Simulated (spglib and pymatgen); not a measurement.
```cif
data_Cl28Dy8Rb4
_chemical_formula_sum 'Rb4 Dy8 Cl28'
_space_group_name_H-M_alt 'Pnma'
_space_group_IT_number 62
_space_group_name_Hall '-P 2ac 2n'
_cell_length_a 13.10375
_cell_length_b 6.94804
_cell_length_c 12.61533
_cell_angle_alpha 90.000
_cell_angle_beta 90.000
_cell_angle_gamma 90.000
loop_
_space_group_symop_operation_xyz
  'x, y, z'
  '-x, -y, -z'
  '-x+1/2, -y, z+1/2'
  'x+1/2, y, -z+1/2'
  'x+1/2, -y+1/2, -z+1/2'
  '-x+1/2, y+1/2, z+1/2'
  '-x, y+1/2, -z'
  'x, -y+1/2, z'
loop_
_atom_site_label
_atom_site_type_symbol
_atom_site_symmetry_multiplicity
_atom_site_Wyckoff_symbol
_atom_site_fract_x
_atom_site_fract_y
_atom_site_fract_z
_atom_site_occupancy
Rb1 Rb 4 c 0.04021 0.25000 0.19615 1
Dy1 Dy 4 c 0.24818 0.25000 0.84286 1
Dy2 Dy 4 c 0.23800 0.25000 0.53983 1
Cl1 Cl 8 d 0.12973 0.00984 0.96045 1
Cl2 Cl 8 d 0.12161 0.01047 0.42172 1
Cl3 Cl 4 c 0.10634 0.75000 0.18883 1
Cl4 Cl 8 d 0.17413 0.00784 0.69287 1
```

Q: How many optical modes are there at Γ, of which symmetry, and which show in IR and Raman spectra?

A: Point group mmm, 40 atoms in the primitive cell, 120 modes. Γ = 17Ag + 13B1g + 17B2g + 13B3g + 13Au + 17B1u + 13B2u + 17B3u. Acoustic: B1u + B2u + B3u. IR active: 16B1u + 12B2u + 16B3u. Raman active: 17Ag + 13B1g + 17B2g + 13B3g. Silent: 13Au. (Labels as in phonopy's character tables, standard setting.)

Coordinates from mp-28094 of the Materials Project (computed, not measured). (spglib and pymatgen; tolerance 0.01 Å.)
